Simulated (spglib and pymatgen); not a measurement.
**Y4OsBr4: one structure**

Y₄OsBr₄: monoclinic, a = 12.6257 Å, b = 12.4765 Å, c = 6.6005 Å, α = 90.00°, β = 90.88°, γ = 90.00°.

Problem. Give the spacings of the planes (-1 1 1) and (102) and the angle between them.

Solution. d(-1 1 1) = 5.323 Å, d(102) = 3.181 Å, angle between normals 48.1°; both lie in the zone [2 3 -1].

Problem. Compute d for (010) and (-1 2 0) and their interplanar angle.

Solution. d(010) = 12.476 Å, d(-1 2 0) = 5.593 Å, angle between normals 26.3°; both lie in the zone [001].

Problem. Give the spacings of the planes (1 -2 3) and (113) and the angle between them.

Solution. d(1 -2 3) = 2.042 Å, d(113) = 2.130 Å, angle between normals 28.9°; both lie in the zone [-3 0 1].

Structure: Materials Project mp-28744, relaxed with DFT. By spglib and pymatgen, symprec 0.01 Å.
